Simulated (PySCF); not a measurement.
Gas-phase reaction: 3 SiH2Cl2 + 3 SiH4 = 2 c-Si3H6 + 6 HCl

Method: PySCF energies plus ideal-gas RRHO corrections (1 bar). † marks an energy on the PBE0/def2-TZVP geometry and frequencies; other levels use their own. MP2 and CCSD(T) freeze the core. 6-31G* has spherical d functions here. All species are closed-shell singlets. B3LYP is the form with VWN-RPA correlation. c-Si3H6: computed as isolated molecules; such fragments, hydroxides, amides, oligomers or adducts are transient or little studied in the gas. MP2 isn't extrapolated to the basis-set limit. CCSD(T) isn't extrapolated to the basis-set limit.

| level | ΔH°(298 K), kJ |
|---|---|
| B3LYP/6-31G* | ? |
| B3LYP/def2-TZVP† | 834 |
| BLYP/def2-TZVP† | 800 |
| CCSD(T)/def2-TZVPP† | 801 |
| HF/def2-TZVP† | 950 |
| M06-2X/def2-TZVP† | ? |
| MP2/def2-SVP† | ? |
| MP2/def2-TZVPP† | 855 |
| PBE0/def2-QZVP† | 760 |
| r2SCAN/def2-TZVP† | ? |
| LDA/def2-TZVP† | 745 |

Q: Fill in the missing entries.

A: 
- B3LYP/6-31G*, ΔH°(298 K), kJ: 845
- M06-2X/def2-TZVP†, ΔH°(298 K), kJ: 868
- MP2/def2-SVP†, ΔH°(298 K), kJ: 822
- r2SCAN/def2-TZVP†, ΔH°(298 K), kJ: 809
